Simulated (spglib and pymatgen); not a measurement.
Space group Imm2 (No. 44); a = 3.935 Å, b = 4.154 Å, c = 17.461 Å, α = β = γ = 90.00°

```json
[
 {"atom": "Tb", "site": "2b", "symmetry": "mm2", "x": "0.5000", "y": "0.0000", "z": "0.1850"},
 {"atom": "Tb", "site": "2b", "symmetry": "mm2", "x": "0.0000", "y": "0.5000", "z": "0.3182"},
 {"atom": "Tb", "site": "2a", "symmetry": "mm2", "x": "0.0000", "y": "0.0000", "z": "0.9993"},
 {"atom": "Si", "site": "2b", "symmetry": "mm2", "x": "0.5000", "y": "0.0000", "z": "0.3623"},
 {"atom": "Si", "site": "2b", "symmetry": "mm2", "x": "0.0000", "y": "0.5000", "z": "0.1435"},
 {"atom": "Si", "site": "2a", "symmetry": "mm2", "x": "0.0000", "y": "0.0000", "z": "0.5593"},
 {"atom": "Ni", "site": "2a", "symmetry": "mm2", "x": "0.0000", "y": "0.0000", "z": "0.4324"}
]
```

The cell is strained by +2 % along [001]; perpendicular directions and fractional coordinates are kept.

**Question.** Which space group has the crystal after this change?

**Answer.** Orthorhombic, point group mm2 (order 4, from 4), Pearson symbol oI14. Sites in one of the equivalent settings:

Space group Imm2 (No. 44); a = 3.935 Å, b = 4.154 Å, c = 17.810 Å, α = 90.00°, β = 90.00°, γ = 90.00°

| atom | site | symmetry | x | y | z |
|---|---|---|---|---|---|
| Tb | 2b | mm2 | 0.5000 | 0.0000 | 0.1850 |
| Tb | 2b | mm2 | 0.0000 | 0.5000 | 0.3182 |
| Tb | 2a | mm2 | 0.0000 | 0.0000 | 0.9993 |
| Si | 2b | mm2 | 0.5000 | 0.0000 | 0.3623 |
| Si | 2b | mm2 | 0.0000 | 0.5000 | 0.1435 |
| Si | 2a | mm2 | 0.0000 | 0.0000 | 0.5593 |
| Ni | 2a | mm2 | 0.0000 | 0.0000 | 0.4324 |

The structure is the DFT-relaxed one (GGA, GGA+U or r2SCAN) of Materials Project entry mp-1217636. Worked out with spglib and pymatgen to 0.01 Å.
